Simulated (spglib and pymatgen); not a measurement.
**HoSiRh: a form to analyse**

This cell was written in a non-standard basis with a shifted origin.

```yaml
crystal:
  lattice:
    - [6.85030, 0.00000, 7.34201]
    - [0.00000, 4.22007, 0.00000]
    - [-6.85030, -4.22007, 0.00000]
  atoms:
    - { symbol: Ho, position: [0.71191, 0.79660, 0.98663] }
    - { symbol: Ho, position: [0.59239, 0.17708, 0.36711] }
    - { symbol: Ho, position: [0.21191, 0.29996, 0.98999] }
    - { symbol: Ho, position: [0.09239, 0.68044, 0.37047] }
    - { symbol: Rh, position: [0.33426, 0.57354, 0.76357] }
    - { symbol: Rh, position: [0.47004, 0.90350, 0.59353] }
    - { symbol: Rh, position: [0.97004, 0.70932, 0.89935] }
    - { symbol: Rh, position: [0.83426, 0.76772, 0.45775] }
    - { symbol: Si, position: [0.79731, 0.08758, 0.77761] }
    - { symbol: Si, position: [0.50699, 0.29726, 0.98729] }
    - { symbol: Si, position: [0.29731, 0.17978, 0.36981] }
    - { symbol: Si, position: [0.00699, 0.38946, 0.57949] }
```

Find the space group, the conventional cell and the occupied Wyckoff positions.

Orthorhombic, point group mmm, Pearson symbol oP12; the primitive cell holds 12 atoms. Sites, in one of the equivalent choices of origin:

Space group Pnma (No. 62); a = 6.8503 Å, b = 4.2201 Å, c = 7.3420 Å, α = β = γ = 90.00°

| atom | site | symmetry | x | y | z |
|---|---|---|---|---|---|
| Ho | 4c | .m. | 0.0017 | 0.7500 | 0.1902 |
| Si | 4c | .m. | 0.2961 | 0.2500 | 0.1048 |
| Rh | 4c | .m. | 0.1529 | 0.2500 | 0.4321 |

Coordinates from mp-20675 of the Materials Project (computed, not measured). Worked out with spglib and pymatgen to 0.01 Å.
